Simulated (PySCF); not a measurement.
BCl₂H₃O₂Si. Atoms are numbered in the order given.

```xyz
9

Si    -0.4013    -0.5100     0.2856
Cl    -0.8171     1.1330     1.5334
Cl    -1.6097    -0.3881    -1.4020
B      1.5544    -0.2661    -0.1991
O      2.2095     0.8588     0.1851
O      2.1842    -1.2248    -0.9167
H     -0.8069    -1.7297     1.0278
H      1.6527     1.4619     0.7002
H      3.1060    -0.9964    -1.1125
```
Charge 0, spin multiplicity 1.

Geometry: B3LYP-D3(BJ)/def2-SVP. The structure was generated by enumeration, and PubChem lists no compound with its InChIKey, so it may never have been made. The values are those of a single conformer.

These are B3LYP-D3(BJ)/def2-SVP (PySCF) values and carry that method's errors.

Frequencies are harmonic and unscaled.

```csv
mode,ν (cm⁻¹),IR (km/mol),Raman (Å⁴/amu),depolarisation,moving atoms (share of kinetic energy)
1,41,0.4,0.7,0.75,"O 76 %, Cl 17 %"
2,96,0.8,1.8,0.74,"Cl 52 %, O 33 %, Si 10 %"
3,135,8.4,1.1,0.75,"Cl 37 %, O 36 %, Si 15 %"
4,175,1.8,2.7,0.72,"Cl 68 %, Si 18 %, O 8 %"
5,280,2.5,2.4,0.38,"O 52 %, Cl 24 %, B 12 %"
6,365,8.9,3.9,0.24,"O 38 %, Si 35 %, H 14 %"
7,471,52.5,5.8,0.06,"B 33 %, H 24 %, Cl 20 %, Si 13 %, O 10 %"
8,502,73.4,7.4,0.10,"Si 36 %, Cl 25 %, B 19 %, H 18 %"
9,564,114.3,4.6,0.56,"Si 53 %, Cl 31 %, H 9 %"
10,596,74.3,4.3,0.45,"H 53 %, O 21 %, Si 12 %, B 11 %"
11,609,120.8,4.8,0.54,"H 51 %, O 21 %, B 13 %, Si 13 %"
12,645,24.5,1.4,0.74,"H 65 %, B 21 %, O 13 %"
13,773,115.5,10.3,0.75,"H 83 %, Si 11 %"
14,811,124.0,9.2,0.75,H 89 %
15,1016,101.6,4.3,0.73,"H 58 %, O 40 %"
16,1041,135.3,5.8,0.74,"H 85 %, O 12 %"
17,1309,258.6,2.7,0.59,"B 57 %, O 24 %, H 17 %"
18,1467,237.9,0.5,0.44,"B 71 %, O 25 %"
19,2251,97.1,165.1,0.21,H 96 %
20,3787,141.1,17.2,0.55,H 94 %
21,3789,32.8,274.0,0.26,H 94 %
```
